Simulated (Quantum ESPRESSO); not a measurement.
Field gradients of K2NaScBr6 from a PBE PAW density (pw.x of a modified build of Quantum ESPRESSO, JTH datasets) with the all-electron reconstruction of Petrilli and co-workers. The input of pw.x:

```
&CONTROL
  calculation = 'scf'
  prefix = 'x'
  pseudo_dir = './pseudo'
  outdir = './out'
  tprnfor = .true.
/
&SYSTEM
  ibrav = 0
  nat = 10
  ntyp = 4
  ecutwfc = 60
  ecutrho = 240
  occupations = 'fixed'
  nbnd = 44
/
&ELECTRONS
  conv_thr = 1e-11
/
ATOMIC_SPECIES
K 39.098 K.GGA_PBE-JTH.UPF
Na 22.990 Na.GGA_PBE-JTH.UPF
Sc 44.956 Sc.GGA_PBE-JTH.UPF
Br 79.904 Br.GGA_PBE-JTH.UPF
CELL_PARAMETERS angstrom
    0.000000000000     5.544305000000     5.544305000000
    5.544305000000     0.000000000000     5.544305000000
    5.544305000000     5.544305000000     0.000000000000
ATOMIC_POSITIONS crystal
K      0.750000000000     0.750000000000     0.750000000000
K      0.250000000000     0.250000000000     0.250000000000
Na     0.500000000000     0.500000000000     0.500000000000
Sc    -0.000000000000    -0.000000000000     0.000000000000
Br     0.760860000000     0.239140000000     0.239140000000
Br     0.239140000000     0.760860000000     0.760860000000
Br     0.239140000000     0.760860000000     0.239140000000
Br     0.760860000000     0.239140000000     0.760860000000
Br     0.239140000000     0.239140000000     0.760860000000
Br     0.760860000000     0.760860000000     0.239140000000
K_POINTS automatic
4 4 4 0 0 0
```
The geometry is a computed Materials Project entry, not a measured one. It is K2NaScBr6 in Fm-3m; whether this form has been observed was not checked. Stability against distortions was not tested. The run has no spin polarisation.

Vzz is the sum of three terms, each taken along its main axis: the smooth valence density, the ions (nucleus and frozen core) with the augmentation charges of all other spheres, and the all-electron minus smooth density in the atom's own sphere. The split hangs on the datasets.  Cores are frozen. Against all-electron runs on small test molecules, this scheme's |Vzz| missed by −5 % on Br.

| site | smooth valence density | ions and other spheres | own sphere | Vzz (a.u.) |
|---|---|---|---|---|
| Br (atoms 5, 6, 7, 8, 9, 10) | -0.135 | 0.167 | (withheld) | (withheld) |

Task: Fill in the missing entries.

Result: 
- Br (atoms 5, 6, 7, 8, 9, 10), own sphere: 1.247
- Br (atoms 5, 6, 7, 8, 9, 10), Vzz (a.u.): 1.278
